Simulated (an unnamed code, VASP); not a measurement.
# GeH2: VASP beside the unnamed code, part 2 of 2

Aim: how closely do two programs agree when they are given the same cell, functional and k mesh? The cell is generated by rule, not measured, and may not be a known phase. The cell is taken from a series of runs on this material, whose earlier steps may have relaxed, scaled, displaced or heated it; both programs get it as it stands.

VASP 6.6.1 and the unnamed code.

So far. Step 5 (unnamed code: single point, PBEsol, pair 2): The run ends at a pressure of 0.25 GPa, with forces up to 0.15 eV/Å. Step 6 (VASP: single point, PBEsol, pair 2): The run ends at a pressure of -0.32 GPa, with forces up to 0.15 eV/Å.

## (7) Side by side

Compared:

| quantity | unnamed code | VASP | difference |
| --- | --- | --- | --- |
| pressure (GPa) | 0.25 | -0.32 | +0.57 |

Forces (eV/Å; atoms numbered as in POSCAR):

| atom | unnamed code x, y, z | VASP x, y, z |
| --- | --- | --- |
| Ge1 | 0.127, 0.073, 0.001 | 0.128, 0.074, 0.001 |
| H2 | -0.071, -0.041, 0.003 | -0.072, -0.041, 0.002 |
| H3 | -0.055, -0.032, -0.004 | -0.056, -0.032, -0.003 |

The forces differ by 0.6 meV/Å r.m.s., which is 1.0 % of the r.m.s. force of 0.060 eV/Å (both taken over all components).

## (8) the unnamed code: single point, PBEsol, pair 3

A single point takes one fixed geometry, so differences don't come from the geometry; what else differs is listed under the comparison.

The cell is taken from a series of runs on this material, whose earlier steps may have relaxed, scaled, displaced or heated it; both programs get it as it stands.

File input.yaml:

```yaml
crystal:
  lattice:
    - [3.2636993612, 0.0, 0.0]
    - [-1.6318496806, 2.8264465571, 0.0]
    - [0.0, 0.0, 2.887496109]
  atoms:
    - { symbol: Ge, position: [0.0013748703, 0.0006874352, 0.0] }
    - { symbol: H, position: [0.2838011744, 0.6419005872, 0.2221277422] }
    - { symbol: H, position: [0.6171345078, 0.3085672539, 0.7778722578] }
kpoints:
  mp_grid: { grid: [12, 12, 16] }
hamiltonian:
  xc: pbesol
scf:
  occupations: { method: methfessel_paxton, width: 0.15 }
output:
  forces: true
  stress: true
  eigenvalues: true
```

On the command line:

```
> dft run input.yaml --threads 4 --pin off --max-ram 7168MiB --backend cpu --events-out ev --progress --plain --runs-dir out
```

Numbers of over 12 decimals in the logs are rounded to 6 here.

Output:

```text
[...]
Crystal: 3 atoms, lattice volume = 26.636 Å³
Basis set: ecut = 420 eV, 525 PW (Γ), exchange–correlation on 48×48×40 points (8 copies of the dense FFT grid, shifted against one another)
Bands: 12, of which v1, the nominal top of the filled ones, is band 8 counted from 1 (7 counted from 0)
Symmetry: 2 space group operations
[...]
k-points: 632 of 2304 (time reversal used)
[...]
--- Band table (eV; the first three rows and the last of 632) ---
  k-point 0: bands = [... 4 lower, -16.6203, -5.3642, 7.9414, 11.6325, 12.0813, 12.7090, 15.1654, 16.3465]
  k-point 1: bands = [... 4 lower, -16.6218, -5.3013, 7.6992, 11.6809, 12.1397, 12.7493, 14.2920, 17.3339]
  k-point 2: bands = [... 4 lower, -16.6260, -5.1133, 6.9945, 11.8216, 12.3121, 12.8384, 13.5371, 17.5184]
  k-point 631: bands = [... 4 lower, -16.5819, 1.3369, 2.3020, 5.2608, 6.6977, 11.5346, 13.6058, 14.8832]
[key lines of the parts left out:]
SCF converged after 5 iterations
Free energy (F): -4283.307395 eV
Fermi energy:    7.950017 eV
P = ⅓ Tr σ = 0.7665 GPa (7.665 kbar)
```

The job ended after 3.1 s (4 threads of Arm Neoverse V2, shared host; peak memory 0.53 GiB).

The run ends at a pressure of 0.77 GPa, with forces up to 0.20 eV/Å.

## (9) VASP: single point, PBEsol, pair 3

The same cell, functional, mesh and smearing now go to VASP, with its own data sets.

File INCAR:

```
SYSTEM = GeH2
PREC = Accurate
ENCUT = 500
EDIFF = 1E-06
NELM = 120
ISMEAR = 1
SIGMA = 0.15
LREAL = .FALSE.
ALGO = Normal
GGA = PS
NBANDS = 14
LORBIT = 11
LWAVE = .FALSE.
LCHARG = .FALSE.
ISIF = 2
LASPH = .TRUE.
GGA_COMPAT = .FALSE.
KPAR = 2
```

File POSCAR:

```
GeH2
1.0
    3.2636993612      0.0000000000      0.0000000000
   -1.6318496806      2.8264465571      0.0000000000
    0.0000000000      0.0000000000      2.8874961090
Ge H
1 2
Direct
    0.0013748703      0.0006874352      0.0000000000
    0.2838011744      0.6419005872      0.2221277422
    0.6171345078      0.3085672540      0.7778722578
```

File KPOINTS:

```
Automatic mesh
0
Gamma
12 12 16
0 0 0
```

PAW data sets: Ge_d and H (PBE family, release 64).

On the command line:

```
> mpirun -np 2 vasp_std
```

Output:

```text
[... set-up lines as in an earlier step ...]
 entering main loop
       N       E                     dE             d eps       ncg     rms          rms(c)
DAV:   1     0.713008178493E+02    0.71301E+02   -0.77390E+03 19226   0.275E+03
DAV:   2    -0.259045311166E+01   -0.73891E+02   -0.69919E+02 19094   0.446E+02
DAV:   3    -0.101582452302E+02   -0.75678E+01   -0.75250E+01 21044   0.814E+01
DAV:   4    -0.102853056282E+02   -0.12706E+00   -0.12705E+00 20792   0.113E+01
[...]
DAV:   9    -0.100385769341E+02    0.14965E-03   -0.59502E-04 26292   0.519E-01    0.468E-02
DAV:  10    -0.100385822814E+02   -0.53473E-05   -0.72695E-05 22592   0.118E-01    0.173E-02
DAV:  11    -0.100385830367E+02   -0.75528E-06   -0.31053E-06 21362   0.198E-02
   1 F= -.10038583E+02 E0= -.10038594E+02  d E =0.316166E-04
```

Hardware: 2 MPI ranks of AMD EPYC 9R45 (Zen 5), shared host.

Parts of OUTCAR (step 9):

```text
  Total        0.1417097      0.0597784     -0.0835881      0.0709546      0.0078264      0.0135557
  in kB        8.5238889      3.5956936     -5.0278526      4.2679424      0.4707584      0.8153785
  external PRESSURE =       2.3639099 kB  Pullay stress =       0.0000000 kB

 POSITION                                       TOTAL-FORCE (eV/Angst)
 -----------------------------------------------------------------------------------
      0.00337      0.00194      0.00000         0.179678      0.103737      0.006457
     -0.12124      1.81430      0.64139        -0.116736     -0.067398      0.006754
      1.51061      0.87215      2.24610        -0.062942     -0.036339     -0.013211
 -----------------------------------------------------------------------------------
    total drift:                                0.000278      0.000161      0.000012

  FREE ENERGIE OF THE ION-ELECTRON SYSTEM (eV)
  ---------------------------------------------------
  free  energy   TOTEN  =       -10.0385830367 eV

  energy  without entropy=      -10.0386146533  energy(sigma->0) =      -10.03859358

[... 2 parts as in an earlier step ...]

[... 1 further part left out ...]
[key lines of the parts left out:]
E-fermi :   4.7121
```

The run ends at a pressure of 0.24 GPa, with forces up to 0.21 eV/Å.

## (10) Comparison

Both answers:

```csv
quantity,unnamed code,VASP,difference
pressure (GPa),0.77,0.24,+0.53
```

Forces (eV/Å; atoms numbered as in POSCAR):

| atom | unnamed code x, y, z | VASP x, y, z |
| --- | --- | --- |
| Ge1 | 0.177, 0.102, 0.007 | 0.180, 0.104, 0.006 |
| H2 | -0.116, -0.067, 0.007 | -0.117, -0.067, 0.007 |
| H3 | -0.061, -0.035, -0.014 | -0.063, -0.036, -0.013 |

The forces differ by 1.2 meV/Å r.m.s., which is 1.4 % of the r.m.s. force of 0.086 eV/Å (both taken over all components).

## (11) Outcome

```json
{
 "r.m.s. force difference (single point, PBEsol, pair 1)": "0.056 % of the r.m.s. force",
 "r.m.s. force difference (single point, PBEsol, pair 2)": "0.59 meV/Å",
 "difference in pressure (single point, PBEsol, pair 2)": "0.57 GPa",
 "r.m.s. force difference (single point, PBEsol, pair 3)": "1.2 meV/Å",
 "difference in pressure (single point, PBEsol, pair 3)": "0.53 GPa"
}
```

In words: The difference in pressure is 0.57 GPa (single point, PBEsol, pair 2), within the 1 GPa picked in this series as the mark of a large difference. 5 further pairs of this series are not shown here. How closely two codes agree says nothing of how well the functional describes the real material.

[Lines on the potential files, build, host, timing and source positions are cut from VASP's logs without a mark.]

[Logs are printed without paths, hosts, clocks, repeated set-up lines and the standing remarks that a program may print on its own settings, such as how far it seeks lower states.]

[Hosts, paths, dates, database ids (printed as entryN), source tags and the programs' standing remarks are cut or masked in the printed files.]

[VASP runs that did not converge can be left out without a line of their own.]
